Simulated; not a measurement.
DFT, PBE, plane waves, the program's default PAW files: unreconstructed Si(100) slab of 16 layers, 1x1, S adatom, atoms displaced (Si16S), unrelaxed, 17 atoms. Basis and mesh were picked for this test and aren't claimed converged.

```yaml
cell: 3.84, 3.84, 41.97 Å; 90, 90, 90°
distance_to_the_nearest_atom: 2.04 to 2.34 Å
task: single point
k mesh: 6×6×1
hamiltonian.xc: pbe
kind_of_files: paw
scf.occupations.method: gaussian
scf.occupations.width: 0.1 eV
scf.initial_density.chi_scale: 0.1
output.forces: true
binding of workers (--pin): off
k-point pools (--kpoint-pools): 1
memory maximum (--max-ram): 8GiB
accuracy: medium (default)
basis.precision: auto (default)
basis.xc_grid: 2 (default)
scf.eigensolver.kind: auto (default)
scf.convergence.dr2_threshold: 1e-07 (default)
scf.lower_state_search: light (default)
k-points after symmetry: 20
bands_at_the_start: 52
electrons: 70
plane waves at Γ: 12149
cutoff (eV): 420
FFT grid: 27×27×288
symmetry_operations: 1
```

One run each.

All on 4 threads. Base settings, kept where nothing else is said: scf.mixing.algorithm = auto (default), scf.mixing.preconditioner = auto (default) (scf.mixing.beta not set). The settings tried:
- scf.mixing.algorithm = broyden, scf.mixing.beta = 0.7
- scf.mixing.algorithm = msr1
- scf.mixing.algorithm = broyden, scf.mixing.beta = 0.1
- scf.mixing.algorithm = anderson
- scf.mixing.algorithm = broyden, scf.mixing.preconditioner = kerker
- scf.mixing.algorithm = broyden
- scf.mixing.preconditioner = none
- scf.mixing.algorithm = broyden, scf.mixing.preconditioner = none
- scf.mixing.preconditioner = kerker
- scf.mixing.preconditioner = local_kerker
- scf.mixing.preconditioner = kerker_dos
- scf.mixing.algorithm = broyden, scf.mixing.beta = 0.3
- scf.mixing.algorithm = broyden, scf.mixing.beta = 1
- scf.mixing.preconditioner = ldos
- the base settings

Task: Which settings need the fewest SCF iterations, which the most, and do any fail to converge?

Result: Fewest SCF iterations: scf.mixing.algorithm = broyden, scf.mixing.beta = 0.7 (17). Most among those that reach the base run's result: scf.mixing.algorithm = broyden, scf.mixing.preconditioner = kerker (69). All converged. In the base run the program took: scf.mixing.algorithm MSR1, scf.mixing.preconditioner LDOS, scf.eigensolver.kind band_cg, --slots 4.

```json
[
 {"setting": "scf.mixing.algorithm = broyden, scf.mixing.beta = 0.7", "SCF iterations": "17", "applications of H to a band": "67015", "end": "converged"},
 {"setting": "scf.mixing.algorithm = broyden", "SCF iterations": "22", "applications of H to a band": "103124", "end": "converged"},
 {"setting": "scf.mixing.algorithm = broyden, scf.mixing.beta = 1", "SCF iterations": "22", "applications of H to a band": "103124", "end": "converged"},
 {"setting": "the base settings", "SCF iterations": "23", "applications of H to a band": "83983", "end": "converged"},
 {"setting": "scf.mixing.algorithm = msr1", "SCF iterations": "23", "applications of H to a band": "83983", "end": "converged"},
 {"setting": "scf.mixing.algorithm = anderson", "SCF iterations": "23", "applications of H to a band": "106174", "end": "converged"},
 {"setting": "scf.mixing.preconditioner = ldos", "SCF iterations": "23", "applications of H to a band": "83983", "end": "converged"},
 {"setting": "scf.mixing.preconditioner = local_kerker", "SCF iterations": "34", "applications of H to a band": "168463", "end": "converged"},
 {"setting": "scf.mixing.algorithm = broyden, scf.mixing.beta = 0.3", "SCF iterations": "35", "applications of H to a band": "119323", "end": "converged"},
 {"setting": "scf.mixing.preconditioner = kerker_dos", "SCF iterations": "36", "applications of H to a band": "81404", "end": "converged"},
 {"setting": "scf.mixing.preconditioner = kerker", "SCF iterations": "38", "applications of H to a band": "79545", "end": "converged"},
 {"setting": "scf.mixing.algorithm = broyden, scf.mixing.preconditioner = none", "SCF iterations": "38", "applications of H to a band": "356739", "end": "converged"},
 {"setting": "scf.mixing.algorithm = broyden, scf.mixing.beta = 0.1", "SCF iterations": "42", "applications of H to a band": "117061", "end": "converged"},
 {"setting": "scf.mixing.preconditioner = none", "SCF iterations": "52", "applications of H to a band": "522646", "end": "converged"},
 {"setting": "scf.mixing.algorithm = broyden, scf.mixing.preconditioner = kerker", "SCF iterations": "69", "applications of H to a band": "110099", "end": "converged"}
]
```

8 planned settings were not run, for want of time.

Keys are those of the program.
